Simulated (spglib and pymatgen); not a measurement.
Given:

```cif
data_Rh4Yb2
_chemical_formula_sum 'Yb2 Rh4'
_space_group_name_H-M_alt 'P 1'
_space_group_IT_number 1
_cell_length_a 5.30394
_cell_length_b 5.30394
_cell_length_c 5.30394
_cell_angle_alpha 60.000
_cell_angle_beta 60.000
_cell_angle_gamma 60.000
loop_
_space_group_symop_operation_xyz
  'x, y, z'
loop_
_atom_site_label
_atom_site_type_symbol
_atom_site_fract_x
_atom_site_fract_y
_atom_site_fract_z
_atom_site_occupancy
Yb1 Yb 0.75000 0.75000 0.75000 1
Yb2 Yb 0.50000 0.50000 0.50000 1
Rh1 Rh 0.12500 0.62500 0.12500 1
Rh2 Rh 0.12500 0.12500 0.12500 1
Rh3 Rh 0.62500 0.12500 0.12500 1
Rh4 Rh 0.12500 0.12500 0.62500 1
```

**Question.** Reduce this cell to its standard setting and name the space group.

**Answer.** Cubic, point group m-3m, Pearson symbol cF24, cubic Laves (MgCu2 type) structure; the primitive cell holds 6 atoms. Sites, in one of the equivalent choices of origin:

Space group Fd-3m, origin choice 1 (No. 227); a = 7.501 Å, b = 7.501 Å, c = 7.501 Å, α = 90.00°, β = 90.00°, γ = 90.00°

```
atom  site  symmetry       x       y       z
----  ----  --------  ------  ------  ------
Yb      8a      -43m  0.0000  0.0000  0.0000
Rh     16d      .-3m  0.6250  0.6250  0.6250
```

Coordinates from mp-2235 of the Materials Project (computed, not measured). Worked out with spglib and pymatgen to 0.01 Å.
